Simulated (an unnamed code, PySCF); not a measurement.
Process, species as SMILES: [F][Al][F] → [F][Al] + F atom (the Al-F bond at the site shown breaks; other sites are not compared here)
Geometries: B3LYP-D3(BJ)/def2-TZVP minima from the unnamed code.
Geometry of the first species:
```
Al
F 1 1.6531
F 1 1.6531 2 119.88
```
Charge 0, spin multiplicity 2.

Quantity: bond dissociation energy (enthalpy at 298 K, with B3LYP-D3(BJ) rigid-rotor harmonic-oscillator terms from PySCF), in eV. Correlated levels leave the core frozen unless marked. UHF or UKS for open shells. No spin-orbit coupling. Non-relativistic. Basis-set limits of correlation are two-point, X^-3; Hartree-Fock from the larger set.

Level to compare with: CCSD(T)/CBS(cc-pV(T+d)Z,cc-pV(Q+d)Z) (unnamed code), 4.70 eV. It is a level with limits of its own, and the differences hold the functionals' basis error too.

Question: Rank these functionals by how close they come to CCSD(T)/CBS(cc-pV(T+d)Z,cc-pV(Q+d)Z), closest first: B3LYP/def2-TZVPD (unnamed code); r2SCANh/def2-TZVPD (unnamed code); BHLYP/def2-TZVPD (unnamed code); HSE06/def2-TZVPD (unnamed code).

Answer: r2SCANh/def2-TZVPD (hybrid meta-GGA, 4.78 eV, difference 0.08), HSE06/def2-TZVPD (screened hybrid, 4.56 eV, difference -0.14), B3LYP/def2-TZVPD (global hybrid, 4.49 eV, difference -0.21), BHLYP/def2-TZVPD (global hybrid, 4.26 eV, difference -0.44)
